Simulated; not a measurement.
# How many bands does the GW gap of Tl2PbBrF5 (vacancy-ordered double perovskite-derived) (I4mm) need?

Aim: see how the G0W0 gap of Tl2PbBrF5 (vacancy-ordered double perovskite-derived) (I4mm) on PBE moves with empty bands and screening cutoff, and what each rung costs.

Calculated with an electronic-structure code; G0W0 on PBE, plane waves, PAW; PAW set soft_1.

## Step 1: The starting structure

It takes space group I4mm (No. 107, tetragonal). The conventional cell has a = 6.968 Å, b = 6.968 Å, c = 8.550 Å, α = 90.00°, β = 90.00°, γ = 90.00°. Tl has 4 F at 3.16 Å nearest. Nearest to Pb lie 5 F at 2.08 to 2.13 Å and 1 Br at 2.65 Å. F has 1 Pb at 2.13 Å nearest. Nearest to Br lie 1 Pb at 2.65 Å. F has 1 Pb at 2.08 Å nearest. It derives from Tl2PbF6. Farther neighbours and most contacts between anions are not listed.

As a file:

```cif
data_structure
_symmetry_space_group_name_H-M 'I4mm'
_symmetry_Int_Tables_number 107
_cell_length_a 6.9677
_cell_length_b 6.9677
_cell_length_c 8.5501
_cell_angle_alpha 90.000
_cell_angle_beta 90.000
_cell_angle_gamma 90.000
_cell_volume 415.10
loop_
_atom_site_label
_atom_site_type_symbol
_atom_site_symmetry_multiplicity
_atom_site_Wyckoff_symbol
_atom_site_fract_x
_atom_site_fract_y
_atom_site_fract_z
_atom_site_occupancy
Tl1 Tl 4 b 0.00000 0.50000 0.22477 1
Pb1 Pb 2 a 0.00000 0.00000 0.99877 1
F1 F 8 c 0.28414 0.28414 0.49689 1
Br1 Br 2 a 0.00000 0.00000 0.30838 1
F2 F 2 a 0.00000 0.00000 0.75575 1
```

The structure was relaxed with PBE-D3(BJ). The runs that relaxed it are not among those shown. Spin-orbit coupling is left out unless a step names it.

## Step 2: 264 empty bands, screening to 68 eV

Now the one-shot GW correction: screening in the RPA, then the self-energy of the levels asked for. This step takes PAW set soft_1 files.

input.yaml reads:

```yaml
crystal:
  lattice:
    - [-3.4838447642, 3.4838447642, 4.2750681565]
    - [3.4838447642, -3.4838447642, 4.2750681565]
    - [3.4838447642, 3.4838447642, -4.2750681565]
  atoms:
    - { symbol: Tl, position: [0.7247651756, 0.2247651756, 0.5] }
    - { symbol: Tl, position: [0.2247651756, 0.7247651756, 0.5] }
    - { symbol: Pb, position: [-0.0012346271, -0.0012346271, 0.0] }
    - { symbol: F, position: [0.7810338576, 0.7810338576, 0.5682820329] }
    - { symbol: F, position: [0.7810338576, 0.2127518247, 0.0] }
    - { symbol: F, position: [0.2127518247, 0.7810338576, 0.0] }
    - { symbol: F, position: [0.2127518247, 0.2127518247, 0.4317179671] }
    - { symbol: Br, position: [0.3083813745, 0.3083813745, 0.0] }
    - { symbol: F, position: [0.755751537, 0.755751537, 0.0] }
kpoints:
  mp_grid: { grid: [4, 4, 4] }
hamiltonian:
  xc: pbe
  pseudopotentials: { kind: paw, paw: { folder: soft_1 } }
scf:
  occupations: { method: fixed }
gw:
  n_empty_bands: 264
  ecut_chi: 68
  qp_bands: [v3, c3]
  qp_kpoints: band_edges
  screening: { model: contour_deformation }
```

On the command line:

```
$ dft run input.yaml --threads 2 --pin off --max-ram 92160MiB --backend cuda --events-out ev --progress --plain --runs-dir out --devices 1 --max-vram 13GiB
```

Numbers of over 12 decimals in the logs are rounded to 6 here.

The program printed:

```text
GPUs: using 1 of 1 available (devices: 1).
Engine: dft, x86_64-unknown-linux-gnu
Pseudopotentials: kind: paw
Pseudopotential: Tl, paw, valence charge 13, recommended cutoff 420 eV (normal), soft_1/Tl.paw
Pseudopotential: Pb, paw, valence charge 14, recommended cutoff 420 eV (normal), soft_1/Pb.paw
Pseudopotential: F, paw, valence charge 7, recommended cutoff 420 eV (normal), soft_1/F.paw
Pseudopotential: Br, paw, valence charge 7, recommended cutoff 420 eV (normal), soft_1/Br.paw
Functional definition: PBE
  parameter kappa = 0.804
  parameter beta = 0.066725
  exchange = pbe_x(kappa = kappa, mu = beta*pi^2/3)
  correlation = pbe_c(beta = beta)
device memory: the entry about to start is reckoned to put 2.5 GiB on a device that reports 28.0 GiB free (of which the cap on the GPU budget leaves the run 13.0 GiB)
GPU FFT provider: cuFFT
GPU libraries: cuBLAS 13.8.2, cuFFT 12.4.0, cuSOLVER 12.3.4
Crystal: 9 atoms, lattice volume = 207.549 Å³
Basis set: ecut = 420 eV, 4051 PW (Γ)
Bands: 50, of which v1, the nominal top of the filled ones, is band 41 counted from 1 (40 counted from 0)
Symmetry: 8 space group operations
Space group: I4mm (ITA 107), of the structure as read, at distance tolerance 5.9e-5 Å
k-points: 13 of 64 (time reversal used)
Non-local potential: Tl, projectors of the file, l = 0: 2, l = 1: 2, l = 2: 2, l = 3: 1
Non-local potential: Pb, projectors of the file, l = 0: 2, l = 1: 2, l = 2: 2, l = 3: 1
Non-local potential: F, projectors of the file, l = 0: 2, l = 1: 2, l = 2: 1
Non-local potential: Br, projectors of the file, l = 0: 2, l = 1: 2, l = 2: 2
PAW form: soft (Blöchl's): semilocal exchange-correlation on the pseudo side does not see the compensation charge
PAW one-centre angular grid: Tl, 590 points (default); XC on 64 Gauss nodes
PAW one-centre angular grid: Pb, 590 points (default); XC on 64 Gauss nodes
PAW one-centre angular grid: F, 110 points (default); XC on 64 Gauss nodes
PAW one-centre angular grid: Br, 110 points (default); XC on 64 Gauss nodes
Initial density: superposition of atomic densities (chi_scale 0.1, normalization cell, long waves kept (reshape's long-wave potential 0.30 eV rms))
Initial wavefunctions: pseudopotential atomic-orbital guess
GPU buffer pool allocated for 91125 grid points (all kernels)
GPU transforms: local potential and band sums: pruned to the plane-wave sphere, on 45×45×45
Functional: x = pbe(κ = 0.804, μ = 0.219515), c = pbe(β = 0.066725)
SCF iter   1: F=—  HF=-41638.840336 eV  |F-HF|=—  |Δ(HF+E_count)|=         —  Δρ=1.40e-1  dr2=4.23e1  ethr=3.10e-3  ⟨swp⟩=5.0  Hψ=2143  notcnv=0  defer=81
preconditioner: auto → Resta (q_TF=auto, 2.337 Å⁻¹)  ε∞=3.9  [insulator: Δε(μ)=0.527 eV  Ē_g=13.600 eV  n_scr=50 (ndim 8)  ℏωp=23.3 eV  f_vac=0.065  ε∞_Penn≈3.9]
SCF iter   2: F=—  HF=-41630.096873 eV  |F-HF|=—  |Δ(HF+E_count)|=    8.74e0  Δρ=7.13e-2  dr2=7.44e0  ethr=3.10e-3  ⟨swp⟩=4.0  Hψ=1699  notcnv=0  defer=86
SCF iter   3: F=—  HF=-41628.314991 eV  |F-HF|=—  |Δ(HF+E_count)|=    1.78e0  Δρ=1.96e-2  dr2=1.35e0  ethr=3.10e-3  ⟨swp⟩=2.0  Hψ=1341  notcnv=0  defer=63
SCF iter   4: F=—  HF=-41627.807728 eV  |F-HF|=—  |Δ(HF+E_count)|=   5.07e-1  Δρ=8.13e-3  dr2=2.18e-1  ethr=1.65e-3  ⟨swp⟩=3.0  Hψ=1218  notcnv=0  defer=88
SCF iter   5: F=—  HF=-41627.753516 eV  |F-HF|=—  |Δ(HF+E_count)|=   5.42e-2  Δρ=7.13e-3  dr2=8.49e-2  ethr=2.65e-4  ⟨swp⟩=3.0  Hψ=1204  notcnv=0  defer=91
SCF iter   6: F=—  HF=-41627.734681 eV  |F-HF|=—  |Δ(HF+E_count)|=   1.88e-2  Δρ=1.86e-3  dr2=7.72e-3  ethr=1.04e-4  ⟨swp⟩=2.2  Hψ=1289  notcnv=0  defer=91
SCF iter   7: F=—  HF=-41627.735021 eV  |F-HF|=—  |Δ(HF+E_count)|=   3.39e-4  Δρ=4.42e-4  dr2=7.20e-4  ethr=9.42e-6  ⟨swp⟩=2.1  Hψ=897  notcnv=0  defer=91
SCF iter   8: F=—  HF=-41627.735257 eV  |F-HF|=—  |Δ(HF+E_count)|=   2.37e-4  Δρ=1.30e-4  dr2=6.51e-5  ethr=8.78e-7  ⟨swp⟩=2.0  Hψ=906  notcnv=0  defer=91
SCF iter   9: F=—  HF=-41627.735307 eV  |F-HF|=—  |Δ(HF+E_count)|=   4.92e-5  Δρ=3.45e-5  dr2=3.87e-6  ethr=7.93e-8  ⟨swp⟩=2.0  Hψ=1028  notcnv=0  defer=78
SCF iter  10: F=—  HF=-41627.735310 eV  |F-HF|=—  |Δ(HF+E_count)|=   3.50e-6  Δρ=1.01e-5  dr2=2.79e-7  ethr=4.71e-9  ⟨swp⟩=2.0  Hψ=1091  notcnv=0  defer=88
SCF iter  11: F=-41627.735310 eV  HF=-41627.735310 eV  |F-HF|=7.81e-9  |Δ(HF+E_count)|=   2.95e-7  Δρ=2.87e-6  dr2=1.92e-8  ethr=1.22e-10  ⟨swp⟩=12.3  Hψ=2839  notcnv=0
SCF 1 converged in 11 iterations: F = -41627.735310 eV  dr2 = 1.92e-8
  greatest PAW one-centre occupation: 0.989 electrons in one spin orbital (limit 2), on the Pb atom at site 2 (counted from 0), in its partial waves of l = 2
device memory: the entry about to start is reckoned to put 3.1 GiB (of the 3.2 GiB reckoned in all, the device holds 0.1 GiB already) on a device that reports 25.7 GiB free (of which the cap on the GPU budget leaves the run 12.9 GiB)
NSCF: frozen V_eff on 13 k-points
the band table was solved once the SCF had ended and its energy, with any forces and stress, was formed, with the checks that follow a solve (2542 applications of the Hamiltonian). They found nothing against the state; the energy, forces and stress were not computed again (output.eigenvalues in the input reference)
device memory: the entry about to start is reckoned to put 3.7 GiB on a device that reports 25.8 GiB free (of which the cap on the GPU budget leaves the run 13.0 GiB)
NSCF: frozen V_eff on 13 k-points
G₀W₀ screening: q 1/13
[... further progress lines ...]
device memory: the entry about to start is reckoned to put 1.1 GiB on a device that reports 28.4 GiB free (of which the cap on the GPU budget leaves the run 13.0 GiB)
NSCF: frozen V_eff on 1 k-points
device memory: the entry about to start is reckoned to put 1.1 GiB on a device that reports 28.4 GiB free (of which the cap on the GPU budget leaves the run 13.0 GiB)
NSCF: frozen V_eff on 1 k-points
SCF converged after 11 iterations
Free energy (F): -41627.735310 eV
Harris-Foulkes:  -41627.735310 eV  (|F-HF|=7.81e-9)
Internal energy: -41627.735310 eV  (E = F + TS)
E sigma→0 (E₀):  -41627.735310 eV
Fermi energy:    2.562201 eV
--- Per-component energies (eV) ---
  E_band       = -448.266481
  E_kinetic    = 1936.874409
  E_local      = -7282.515714  (includes V_loc(G=0)·N_el)
  E_nonlocal   = 1432.457067
  E_hartree    = 2788.041268
  E_xc         = -1152.624476
  E_vxc        = -977.477109  (∫ρ·V_xc dr)
  E_paw        = -34110.922515  (= ΣΔE_a)
  E_vpaw       = -1133.690960  (= ΣTr[D̂ρ^β])
  E_aug_tail   = 0.003350  (compensation charges beyond the density's cutoff)
  E_ewald      = -5239.048699
  E_smearing   = -0.000000  (= −TS)
  E_closure    = 0.000000  (closes the sum)
  Σ components = -41627.735310   (vs F -41627.735310, Δ=0.00e0)
--- Band table (eV; the first three rows and the last of 13) ---
  k-point 0: bands = [... 37 lower, 0.9547, 1.9121, 2.1845, 2.1845, 4.6434, 7.4841, 8.4824, 8.4824, ... 5 higher]
  k-point 1: bands = [... 37 lower, 1.0245, 1.7658, 2.2463, 2.3405, 4.7893, 7.0933, 7.8319, 8.2514, ... 5 higher]
  k-point 2: bands = [... 37 lower, 1.2328, 1.6299, 2.3882, 2.5622, 4.9051, 6.8588, 7.0526, 7.8503, ... 5 higher]
  k-point 12: bands = [... 37 lower, 1.4075, 1.4755, 1.6614, 1.6614, 5.1679, 6.6406, 7.6897, 7.6897, ... 5 higher]
--- G₀W₀: contour deformation, 6 samples at zero and on the imaginary axis and 3 off it, 64 q-points, 264 empty bands' worth ---
  eigenvalues of the whole cell's RPA ε∞ on this k-mesh (on a slab, of 1 + 4πα/V) = 2.9868, 3.0118, 3.0118; static W/v taken at q = 0 is 0.332949
  gw.qp_kpoints: band_edges: 13 of 13 stored k-points solved, in 1 pass; an edge of the gap read off the rows below is read off those points alone
    ik  band        ε_KS         Σx   Σc(E_QP)       V_xc       Z   E_QP_lin       E_QP  E_QP is
     0    39      1.9121   -24.2418     3.4239   -19.9858  0.7391     1.0617     1.0800  root
     0    40      2.1845   -22.0370     3.6291   -17.4132  0.7343     1.1565     1.1898  root
     0    41      2.1845   -22.0370     3.6291   -17.4132  0.7343     1.1565     1.1898  root
     0    42      4.6434   -17.1559    -1.9597   -20.4171  0.7875     5.9670     5.9449  root
     0    43      7.4841    -8.1697    -2.7474   -11.9087  0.8167     8.4925     8.4756  root
     0    44      8.4824    -7.6489    -3.0402   -11.7519  0.8135     9.5678     9.5452  root
     1    39      1.7658   -24.5593     3.5822   -20.1230  0.7360     0.8911     0.9117  root
     1    40      2.2463   -20.7688     3.1096   -16.6692  0.7431     1.2245     1.2563  root
     1    41      2.3405   -21.0337     3.1665   -16.8794  0.7439     1.3225     1.3528  root
     1    42      4.7893   -17.3050    -1.9593   -20.5868  0.7845     6.1364     6.1117  root
     1    43      7.0933    -7.8480    -2.7255   -11.4956  0.8219     8.0273     8.0154  root
     1    44      7.8319    -7.1161    -3.0058   -11.0977  0.8301     8.8318     8.8076  root
     2    39      1.6299   -25.1800     3.8325   -20.4895  0.7308     0.7496     0.7718  root
     2    40      2.3882   -19.5778     2.5058   -16.0593  0.7563     1.3449     1.3754  root
     2    41      2.5622   -20.4531     2.7282   -16.7463  0.7549     1.5572     1.5836  root
     2    42      4.9051   -17.1706    -1.9654   -20.4579  0.7831     6.2534     6.2271  root
     2    43      6.8588    -7.6891    -2.7122   -11.2872  0.8244     7.7562     7.7447  root
     2    44      7.0526    -6.7795    -2.9780   -10.6490  0.8271     7.9488     7.9440  root
     3    39      1.7581   -24.1730     3.4834   -19.8184  0.7376     0.8651     0.8870  root
     3    40      2.1097   -21.9950     3.6242   -17.3786  0.7331     1.0837     1.1174  root
     3    41      2.2911   -20.9862     3.1372   -16.8704  0.7435     1.2826     1.3126  root
     3    42      4.8675   -17.4212    -2.0006   -20.7652  0.7832     6.2380     6.2109  root
     3    43      7.4439    -7.5668    -2.8529   -11.3730  0.8212     8.4118     8.3972  root
     3    44      8.1957    -7.4551    -3.0155   -11.4969  0.8170     9.2406     9.2219  root
[...]
11    43      6.6706    -7.3397    -2.7589   -10.9619  0.8276     7.5449     7.5340  root
    11    44      7.3938    -7.0596    -2.9729   -10.9637  0.8236     8.3303     8.3250  root
    12    39      1.4755   -26.5697     4.2933   -21.1031  0.7399     0.2650     0.3022  root
    12    40      1.6614   -19.4895     3.2523   -15.2225  0.7263     0.5985     0.6467  root
    12    41      1.6614   -19.4895     3.2523   -15.2225  0.7263     0.5985     0.6467  root
    12    42      5.1679   -16.4728    -2.1322   -19.9361  0.7821     6.5301     6.4990  root
    12    43      6.6406    -7.7753    -2.8571   -11.5810  0.8228     7.6055     7.5892  root
    12    44      7.6897    -7.6594    -2.9239   -11.5466  0.8222     8.6676     8.6531  root
```

Wall time 62 s (1 × NVIDIA H100 80GB HBM3 (shared by 6 runs) with 2 threads of AMD EPYC 7R13 (Zen 3), shared host); peak memory 1.6 GiB; 85 s of CPU time.

Numbers from this step:

- bands summed: 305
- RPA ε∞ on this mesh (eigenvalues): 2.987, 3.012, 3.012
- plane waves in the screening matrix: 273
- q-points in the mesh: 64
- G0W0 gap on the mesh: 4.361 eV
- k of the valence top: 0, 0, -0.5
- k of the conduction bottom: 0, 0, 0
- starting gap on the mesh: 2.081 eV
- Z at the valence top: 0.7549
- Z at the conduction bottom: 0.7875
- least direct G0W0 gap on the computed points: 4.644 eV

The gap on the mesh goes from 2.08 eV to 4.36 eV, a correction of +2.28 eV. Between the two edge states, bare exchange in place of the xc potential would open the gap by 6.97 eV, and correlation takes back 4.69 eV.

## Step 3: 1044 empty bands, screening to 170 eV

Another rung: the empty bands reach about as high as the screening cutoff, so the two stay in balance.

input.yaml: that of step 2 with these lines changed.

```diff
@@ -23,4 +23,4 @@
 gw:
-  n_empty_bands: 264
-  ecut_chi: 68
+  n_empty_bands: 1044
+  ecut_chi: 170.0
   qp_bands: [v3, c3]
```

The program printed:

```text
GPUs: using 1 of 1 available (devices: 1).
[...]
GPU FFT provider: cuFFT
GPU libraries: cuBLAS 13.8.2, cuFFT 12.4.0, cuSOLVER 12.3.4
Crystal: 9 atoms, lattice volume = 207.549 Å³
Basis set: ecut = 420 eV, 4051 PW (Γ)
Bands: 50, of which v1, the nominal top of the filled ones, is band 41 counted from 1 (40 counted from 0)
Symmetry: 8 space group operations
[...]
k-points: 13 of 64 (time reversal used)
[...]
GPU buffer pool allocated for 91125 grid points (all kernels)
[...]
SCF iter   1: F=—  HF=-41638.840336 eV  |F-HF|=—  |Δ(HF+E_count)|=         —  Δρ=1.40e-1  dr2=4.23e1  ethr=3.10e-3  ⟨swp⟩=5.0  Hψ=2143  notcnv=0  defer=81
[...]
SCF iter  11: F=-41627.735310 eV  HF=-41627.735310 eV  |F-HF|=7.81e-9  |Δ(HF+E_count)|=   2.95e-7  Δρ=2.87e-6  dr2=1.92e-8  ethr=1.22e-10  ⟨swp⟩=12.3  Hψ=2839  notcnv=0
SCF 1 converged in 11 iterations: F = -41627.735310 eV  dr2 = 1.92e-8
[...]
NSCF: frozen V_eff on 13 k-points
[...]
G₀W₀ screening: q 1/13
[... further progress lines ...]
[...]
SCF converged after 11 iterations
Free energy (F): -41627.735310 eV
[...]
Internal energy: -41627.735310 eV  (E = F + TS)
E sigma→0 (E₀):  -41627.735310 eV
Fermi energy:    2.562201 eV
[...]
--- Band table (eV; the first three rows and the last of 13) ---
  k-point 0: bands = [... 37 lower, 0.9547, 1.9121, 2.1845, 2.1845, 4.6434, 7.4841, 8.4824, 8.4824, ... 5 higher]
  k-point 1: bands = [... 37 lower, 1.0245, 1.7658, 2.2463, 2.3405, 4.7893, 7.0933, 7.8319, 8.2514, ... 5 higher]
  k-point 2: bands = [... 37 lower, 1.2328, 1.6299, 2.3882, 2.5622, 4.9051, 6.8588, 7.0526, 7.8503, ... 5 higher]
  k-point 12: bands = [... 37 lower, 1.4075, 1.4755, 1.6614, 1.6614, 5.1679, 6.6406, 7.6897, 7.6897, ... 5 higher]
[...]
bands read: the sum over 1085 bands ends inside a degenerate multiplet in 2 slots, whose members it reads at an even weight; the widest, k=7: bands 1085 to 1086 (counted from 1) at 1/2 each
[...]
0    39      1.9121   -24.2418     3.1368   -19.9858  0.7316     0.7562     0.7929  root
     0    40      2.1845   -22.0370     3.3262   -17.4132  0.7311     0.8264     0.8869  root
     0    41      2.1845   -22.0370     3.3262   -17.4132  0.7311     0.8264     0.8869  root
     0    42      4.6434   -17.1559    -2.3472   -20.4171  0.7790     5.5664     5.5574  root
     0    43      7.4841    -8.1697    -2.9327   -11.9087  0.8155     8.3009     8.2903  root
     0    44      8.4824    -7.6489    -3.2509   -11.7519  0.8125     9.3480     9.3344  root
     1    39      1.7658   -24.5593     3.3097   -20.1230  0.7284     0.5992     0.6392  root
     1    40      2.2463   -20.7688     2.7725   -16.6692  0.7399     0.8572     0.9192  root
[...]
12    41      1.6614   -19.4895     2.9658   -15.2225  0.7244     0.2709     0.3603  root
    12    42      5.1679   -16.4728    -2.4990   -19.9361  0.7740     6.1457     6.1322  root
    12    43      6.6406    -7.7753    -3.0767   -11.5810  0.8211     7.3794     7.3697  root
    12    44      7.6897    -7.6594    -3.1355   -11.5466  0.8215     8.4487     8.4414  root
```

Elapsed: 3.8 min, on 1 × NVIDIA H100 80GB HBM3 (shared by 6 runs) with 2 threads; peak memory 5.1 GiB; 5.8 min of CPU time.

This step gave:

- bands summed: 1085
- RPA ε∞ on this mesh (eigenvalues): 2.969, 2.996, 2.996
- plane waves in the screening matrix: 1057
- q-points in the mesh: 64
- G0W0 gap on the mesh: 4.357 eV
- k of the valence top: 0, 0, -0.5
- k of the conduction bottom: 0, 0, 0
- starting gap on the mesh: 2.081 eV
- Z at the valence top: 0.7515
- Z at the conduction bottom: 0.7790
- least direct G0W0 gap on the computed points: 4.662 eV

Against the run with 4×4×4 mesh, 264 empty bands, screening to 68 eV, PAW set soft_1 files, the gap moves by −0.004 eV.

## Step 4: Convergence and cost

Times are wall times on 1 × NVIDIA H100 80GB HBM3 (shared by 6 runs) with 2 threads of AMD EPYC 7R13 (Zen 3), shared host, good to a factor of about two.

| mesh | files | frequency | bands summed | cutoff (eV) | start (eV) | G0W0 (eV) | time | host memory (GiB) |
| --- | --- | --- | --- | --- | --- | --- | --- | --- |
| 4×4×4 | PAW set soft_1 | contour deformation | 305 | 68 | 2.081 | 4.361 | 62 s | 1.6 |
| 4×4×4 | PAW set soft_1 | contour deformation | 1085 | 170 | 2.081 | 4.357 | 3.8 min | 5.1 |

How the two edges are built up, in eV (the quasiparticle level is the starting level plus Σx plus Σc less Vxc):

| run | edge | start | Σx | Σc | Vxc | Z | QP |
| --- | --- | --- | --- | --- | --- | --- | --- |
| 305 bands | valence top | 2.56 | -20.45 | 2.73 | -16.75 | 0.75 | 1.58 |
| 305 bands | conduction bottom | 4.64 | -17.16 | -1.96 | -20.42 | 0.79 | 5.94 |
| 1085 bands | valence top | 2.56 | -20.45 | 2.34 | -16.75 | 0.75 | 1.20 |
| 1085 bands | conduction bottom | 4.64 | -17.16 | -2.35 | -20.42 | 0.78 | 5.56 |

## Step 5: Outcome

```
305 bands, 68 eV                    : 4.361 eV
1085 bands, 170 eV                  : 4.357 eV
estimated limit in bands and cutoff : 4.36 eV
mesh and start                      : 4×4×4, PBE
```

In words: A line in one over the bands through the two rungs gives 4.36 eV, −0.002 eV from the top rung; with two points alone it is an unchecked estimate. The rungs stand 0.01 eV (305 bands) and 0.00 eV (1085 bands) from it. From 305 to 1085 bands the gap moves by −0.004 eV while the time grows 3.6-fold. Σc changes by −0.38 eV at the valence top and −0.39 eV at the conduction bottom, so the levels themselves move more than the gap between them. The many-body steps are scalar-relativistic: spin-orbit coupling is not in them.

[Paths, hosts, dates, memory and timing lines, banners, echoed tables and standing remarks are left out of the program output.]

[Logs are printed without paths, hosts, clocks, repeated set-up lines and the standing remarks that a program may print on its own settings, such as how far it seeks lower states.]

[Runs of the session that timed out or met a known fault of the program may be left out.]

[Cells called generated may have been cut or substituted from an entry of the Crystallography Open Database or the Materials Project.]

[Hosts, paths, dates, database ids (printed as entryN), source tags and the programs' standing remarks are cut or masked in the printed files.]
